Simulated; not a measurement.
Relaxation of [Al(Me)2(NH3)]+ (intended: bonds 2 Al–C, 1 Al–N, 6 C–H, 3 H–N; torsions set: C2-Al1-C6-H7 = 60 deg, C2-Al1-N10-H11 = 90 deg). Method: PBE0/def2-TZVP, restricted.

Input for the program:
```yaml
crystal:
  periodic: [false, false, false]
  atoms:
    - { symbol: Al, position_ang: [0.0042, 0.4301, 0.1165] }
    - { symbol: C, position_ang: [1.4843, 1.0676, -1.0045] }
    - { symbol: H, position_ang: [2.3994, 0.4798, -0.8564] }
    - { symbol: H, position_ang: [1.7387, 2.1115, -0.7902] }
    - { symbol: H, position_ang: [1.2431, 1.018, -2.0754] }
    - { symbol: C, position_ang: [-1.4545, 0.5698, 1.424] }
    - { symbol: H, position_ang: [-2.2381, 1.2686, 1.1002] }
    - { symbol: H, position_ang: [-1.0997, 0.9155, 2.4] }
    - { symbol: H, position_ang: [-1.9398, -0.3991, 1.6023] }
    - { symbol: N, position_ang: [-0.034, -1.5804, -0.4095] }
    - { symbol: H, position_ang: [0.5734, -2.138, 0.1958] }
    - { symbol: H, position_ang: [0.2892, -1.7467, -1.3664] }
    - { symbol: H, position_ang: [-0.9662, -1.9966, -0.3361] }
basis:
  gaussian: { orbitals: def2-TZVP }
hamiltonian:
  xc: pbe0
total_charge: 1
magnetization:
  spin_polarized: false
relax:
  f_tol: 0.004
  max_steps: 150
  escape_saddle: false
```

Output:

```
[...]
the calculation of the forces begins
reference -10296.92699454 eV, -378.4050875417 hartree; 20, 20 occupied and 164, 164 virtual orbitals, 1190 factors
relax step  32: F+E_penalty+E_count = -10296.92696293 eV  Δ(F+E_penalty+E_count) = -4.175e-6 eV  max|allowed force component| = 3.602e-3 eV/Å  Δτ_max = 0.0026 Å  (30 SCF iters, accepted)
these checks for a lower state are left out or cut short: starts, cluster_reference, orbital_swaps, neighbouring_geometries, increment
integrals: 0.10 GiB planned
1190 factors; their error is unknown
mean field: 0.84 GiB planned
mean field -10296.92697191 eV, -378.4050867098 hartree, gradient 9.2e-6 eV, S^2 0.000000; 0 other end points of the search recorded, 0 dependent functions left out
the calculation of the forces begins
reference -10296.92700352 eV, -378.4050878716 hartree; 20, 20 occupied and 164, 164 virtual orbitals, 1190 factors
relax step  33: F+E_penalty+E_count = -10296.92697191 eV  Δ(F+E_penalty+E_count) = -8.976e-6 eV  max|allowed force component| = 6.502e-3 eV/Å  Δτ_max = 0.0129 Å  (28 SCF iters, accepted)
these checks for a lower state are left out or cut short: starts, cluster_reference, orbital_swaps, neighbouring_geometries, increment
integrals: 0.10 GiB planned
1190 factors; their error is unknown
mean field: 0.84 GiB planned
mean field -10296.92697743 eV, -378.4050869129 hartree, gradient 9.2e-6 eV, S^2 0.000000; 0 other end points of the search recorded, 0 dependent functions left out
the calculation of the forces begins
reference -10296.92700905 eV, -378.4050880749 hartree; 20, 20 occupied and 164, 164 virtual orbitals, 1190 factors
relax step  34: F+E_penalty+E_count = -10296.92697743 eV  Δ(F+E_penalty+E_count) = -5.528e-6 eV  max|allowed force component| = 1.038e-2 eV/Å  Δτ_max = 0.0116 Å  (29 SCF iters, accepted)
these checks for a lower state are left out or cut short: starts, cluster_reference, orbital_swaps, neighbouring_geometries, increment
integrals: 0.10 GiB planned
1190 factors; their error is unknown
mean field: 0.84 GiB planned
mean field -10296.92698253 eV, -378.4050871002 hartree, gradient 9.2e-6 eV, S^2 0.000000; 0 other end points of the search recorded, 0 dependent functions left out
the calculation of the forces begins
reference -10296.92701415 eV, -378.4050882623 hartree; 20, 20 occupied and 164, 164 virtual orbitals, 1190 factors
relax step  35: F+E_penalty+E_count = -10296.92698253 eV  Δ(F+E_penalty+E_count) = -5.096e-6 eV  max|allowed force component| = 1.187e-2 eV/Å  Δτ_max = 0.0080 Å  (29 SCF iters, accepted)
these checks for a lower state are left out or cut short: starts, cluster_reference, orbital_swaps, neighbouring_geometries, increment
integrals: 0.10 GiB planned
1190 factors; their error is unknown
mean field: 0.84 GiB planned
mean field evaluation 256: about -10296.9294 eV, gradient 6.5e-4 eV
mean field -10296.92698868 eV, -378.4050873260 hartree, gradient 9.2e-6 eV, S^2 0.000000; 0 other end points of the search recorded, 0 dependent functions left out
the calculation of the forces begins
reference -10296.92702030 eV, -378.4050884883 hartree; 20, 20 occupied and 164, 164 virtual orbitals, 1190 factors
relax step  36: F+E_penalty+E_count = -10296.92698868 eV  Δ(F+E_penalty+E_count) = -6.145e-6 eV  max|allowed force component| = 1.208e-2 eV/Å  Δτ_max = 0.0100 Å  (29 SCF iters, accepted)
these checks for a lower state are left out or cut short: starts, cluster_reference, orbital_swaps, neighbouring_geometries, increment
integrals: 0.10 GiB planned
1190 factors; their error is unknown
mean field: 0.84 GiB planned
mean field -10296.92699396 eV, -378.4050875203 hartree, gradient 9.2e-6 eV, S^2 0.000000; 0 other end points of the search recorded, 0 dependent functions left out
the calculation of the forces begins
reference -10296.92702559 eV, -378.4050886827 hartree; 20, 20 occupied and 164, 164 virtual orbitals, 1190 factors
relax step  37: F+E_penalty+E_count = -10296.92699396 eV  Δ(F+E_penalty+E_count) = -5.287e-6 eV  max|allowed force component| = 1.206e-2 eV/Å  Δτ_max = 0.0108 Å  (29 SCF iters, accepted)
these checks for a lower state are left out or cut short: starts, cluster_reference, orbital_swaps, neighbouring_geometries, increment
integrals: 0.10 GiB planned
1190 factors; their error is unknown
mean field: 0.84 GiB planned
mean field -10296.92699806 eV, -378.4050876707 hartree, gradient 9.2e-6 eV, S^2 0.000000; 0 other end points of the search recorded, 0 dependent functions left out
the calculation of the forces begins
reference -10296.92702969 eV, -378.4050888333 hartree; 20, 20 occupied and 164, 164 virtual orbitals, 1190 factors
relax step  38: F+E_penalty+E_count = -10296.92699806 eV  Δ(F+E_penalty+E_count) = -4.093e-6 eV  max|allowed force component| = 1.141e-2 eV/Å  Δτ_max = 0.0103 Å  (29 SCF iters, accepted)
these checks for a lower state are left out or cut short: starts, cluster_reference, orbital_swaps, neighbouring_geometries, increment
integrals: 0.10 GiB planned
1190 factors; their error is unknown
mean field: 0.84 GiB planned
mean field -10296.92700054 eV, -378.4050877622 hartree, gradient 9.2e-6 eV, S^2 0.000000; 0 other end points of the search recorded, 0 dependent functions left out
the calculation of the forces begins
reference -10296.92703218 eV, -378.4050889249 hartree; 20, 20 occupied and 164, 164 virtual orbitals, 1190 factors
relax step  39: F+E_penalty+E_count = -10296.92700054 eV  Δ(F+E_penalty+E_count) = -2.489e-6 eV  max|allowed force component| = 1.290e-2 eV/Å  Δτ_max = 0.0113 Å  (29 SCF iters, accepted)
these checks for a lower state are left out or cut short: starts, cluster_reference, orbital_swaps, neighbouring_geometries, increment
integrals: 0.10 GiB planned
1190 factors; their error is unknown
mean field: 0.84 GiB planned
mean field evaluation 288: about -10296.9270 eV, gradient 9.1e-6 eV
mean field -10296.92700478 eV, -378.4050879180 hartree, gradient 9.2e-6 eV, S^2 0.000000; 0 other end points of the search recorded, 0 dependent functions left out
the calculation of the forces begins
reference -10296.92703643 eV, -378.4050890808 hartree; 20, 20 occupied and 164, 164 virtual orbitals, 1190 factors
relax step  40: F+E_penalty+E_count = -10296.92700478 eV  Δ(F+E_penalty+E_count) = -4.238e-6 eV  max|allowed force component| = 1.039e-2 eV/Å  Δτ_max = 0.0043 Å  (30 SCF iters, accepted)
these checks for a lower state are left out or cut short: starts, cluster_reference, orbital_swaps, neighbouring_geometries, increment
integrals: 0.10 GiB planned
1190 factors; their error is unknown
mean field: 0.84 GiB planned
mean field -10296.92700985 eV, -378.4050881041 hartree, gradient 9.2e-6 eV, S^2 0.000000; 0 other end points of the search recorded, 0 dependent functions left out
the calculation of the forces begins
reference -10296.92704149 eV, -378.4050892670 hartree; 20, 20 occupied and 164, 164 virtual orbitals, 1190 factors
relax step  41: F+E_penalty+E_count = -10296.92700985 eV  Δ(F+E_penalty+E_count) = -5.064e-6 eV  max|allowed force component| = 3.743e-3 eV/Å  Δτ_max = 0.0048 Å  (30 SCF iters, accepted)
integrals: 0.10 GiB planned
1190 factors; their error is unknown
mean field: 0.84 GiB planned
mean field -10296.92700985 eV, -378.4050881041 hartree, gradient 3.3e-5 eV, S^2 0.000000; 1 other end points of the search recorded, 0 dependent functions left out
the calculation of the forces begins
reference -10296.92704149 eV, -378.4050892670 hartree; 20, 20 occupied and 164, 164 virtual orbitals, 1190 factors
Total energy: -10296.92704149 eV, -378.4050892670 hartree
Atom 0 at     0.022759     0.259830     0.082930 Å, force     0.001281    -0.000392     0.001522 eV/Å
Atom 1 at     1.487702     1.081329    -0.845924 Å, force    -0.000342    -0.000006    -0.000358 eV/Å
Atom 2 at     2.419708     0.521692    -0.715854 Å, force    -0.000279    -0.000114     0.000070 eV/Å
Atom 3 at     1.660796     2.098906    -0.487989 Å, force    -0.000066     0.000029     0.000003 eV/Å
Atom 4 at     1.297680     1.141165    -1.922959 Å, force     0.000245     0.000175    -0.000164 eV/Å
Atom 5 at    -1.336486     0.599261     1.394850 Å, force    -0.000526     0.000519    -0.000978 eV/Å
Atom 6 at    -2.339517     0.534990     0.959494 Å, force    -0.000373    -0.000024     0.000188 eV/Å
Atom 7 at    -1.230303     1.598989     1.822475 Å, force     0.000035     0.000136     0.000023 eV/Å
Atom 8 at    -1.299070    -0.119544     2.219746 Å, force     0.000346    -0.000352     0.000096 eV/Å
Atom 9 at    -0.149237    -1.648635    -0.541878 Å, force    -0.001173    -0.003743    -0.000786 eV/Å
Atom 10 at     0.358545    -2.296221     0.063040 Å, force    -0.001455     0.002627    -0.002647 eV/Å
Atom 11 at     0.222562    -1.794440    -1.480555 Å, force    -0.001231     0.000065     0.003260 eV/Å
Atom 12 at    -1.115138    -1.977223    -0.547076 Å, force     0.003539     0.001080    -0.000228 eV/Å
Dipole moment:    -0.078314    -0.883753    -0.286407 e Å
```

Vibrations at the relaxed geometry, end of the output:

```
Atom 5 at    -1.336486     0.599261     1.394850 Å, force    -0.000459     0.000527    -0.001086 eV/Å
Atom 6 at    -2.339517     0.534990     0.959494 Å, force    -0.000377    -0.000027     0.000192 eV/Å
Atom 7 at    -1.230303     1.598989     1.822475 Å, force     0.000024     0.000131     0.000032 eV/Å
Atom 8 at    -1.299070    -0.119544     2.219746 Å, force     0.000316    -0.000299     0.000202 eV/Å
Atom 9 at    -0.149237    -1.648635    -0.541878 Å, force    -0.001161    -0.003625    -0.000736 eV/Å
Atom 10 at     0.358545    -2.296221     0.063040 Å, force    -0.001428     0.002611    -0.002669 eV/Å
Atom 11 at     0.222562    -1.794440    -1.480555 Å, force    -0.001223     0.000067     0.003253 eV/Å
Atom 12 at    -1.115139    -1.977223    -0.547076 Å, force     0.003512     0.001096    -0.000216 eV/Å
Dipole moment:    -0.078313    -0.883755    -0.286408 e Å
Vibrations: 37.59 63.05 67.04 160.47 161.07 169.63 454.54 581.90 582.91 602.49 629.54 707.09 738.13 742.31 810.25 1240.48 1242.29 1358.70 1421.09 1428.46 1430.35 1435.50 1649.36 1649.78 3040.28 3041.34 3114.50 3115.07 3138.66 3139.01 3441.85 3527.66 3540.90 cm⁻¹, zero-point energy 3.004341 eV
```

Outcome: the intended bonds are there; minimum. Bonds are judged by distance (1.2 times the sum of covalent radii, 1.32 for bridging hydrogen, 1.5 where pieces are held stiffly; atoms across a flat four-ring of two O, N, S or halogen bridges, and doubly bridged s-block atoms, are not joined).
